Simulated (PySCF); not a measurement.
Gas-phase reaction: CCl2 + 3 CH2 = 2 C2H3Cl

Energies from PySCF (xtb for GFN2), thermal terms from the rigid-rotor harmonic-oscillator model, ideal gas at 1 bar. † marks an energy on the PBE0/def2-TZVP geometry and frequencies; other levels use their own. CCSD(T) freezes the core. 6-31G* has spherical d functions here. Open shells (unrestricted): CH2 (multiplicity 3); the rest are closed-shell singlets. GFN2 has no spin-polarisation term. CCSD(T) isn't extrapolated to the basis-set limit. Warning, large T1 diagnostic: CCl2 (CCSD(T)/def2-SVP†, CCSD(T)/def2-TZVPP†).

```csv
level,"ΔH°(298 K), kJ"
BLYP/def2-TZVP†,___
CCSD(T)/def2-SVP†,___
CCSD(T)/def2-TZVPP†,-1324
GFN2-xTB,-1758
HF/6-31G*,-959
M06-2X/def2-TZVP†,___
PBE/def2-SVP,-1377
PBE/def2-TZVP†,-1352
PBE0/def2-QZVP†,___
PBE0/def2-SVP†,-1351
ωB97X-V/def2-TZVP†,-1379
```

**Question.** Some entries are withheld; supply them.

**Answer.** 
- BLYP/def2-TZVP†, ΔH°(298 K), kJ: -1321
- CCSD(T)/def2-SVP†, ΔH°(298 K), kJ: -1307
- M06-2X/def2-TZVP†, ΔH°(298 K), kJ: -1337
- PBE0/def2-QZVP†, ΔH°(298 K), kJ: -1331
